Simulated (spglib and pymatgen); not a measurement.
# RbCu$_{4}$S$_{3}$: a form to analyse

A powder of RbCu4S3 is tetragonal.

Simulated powder pattern, Cu Kα, λ = 1.54184 Å (kinematic, ideal powder, no thermal factors, no anomalous dispersion; the 18 strongest lines at most, above 1 %, up to 2θ = 90°):

| 2θ (°) | I/Imax (%) |
|---|---|
| 9.31 | 78 |
| 28.19 | 68 |
| 29.76 | 97 |
| 34.05 | 100 |
| 36.66 | 15 |
| 37.91 | 44 |
| 43.69 | 67 |
| 46.89 | 85 |
| 50.89 | 76 |
| 55.61 | 39 |
| 56.53 | 28 |
| 58.30 | 13 |
| 59.19 | 12 |
| 68.48 | 25 |
| 75.63 | 15 |
| 77.94 | 22 |
| 78.74 | 16 |
| 84.85 | 16 |

Task: Assign Miller indices and find the cell.

Result: Centring P, a = 3.875 Å, b = 3.875 Å, c = 9.497 Å, α = 90.00°, β = 90.00°, γ = 90.00°. Lines: 9.31° (001), 28.19° (003), 29.76° (102), 34.05° (111), 36.66° (103), 37.91° (112), 43.69° (113), 46.89° (200), 50.89° (114), 55.61° (203), 56.53° (212), 58.30° (006), 59.19° (115), 68.48° (220), 75.63° (223), 77.94° (206), 78.74° (311), 84.85° (313). The structure behind the pattern has space group P4/mmm (No. 123); the lines alone need not fix it.

Coordinates from mp-1025519 of the Materials Project (computed, not measured). By spglib and pymatgen, symprec 0.01 Å.
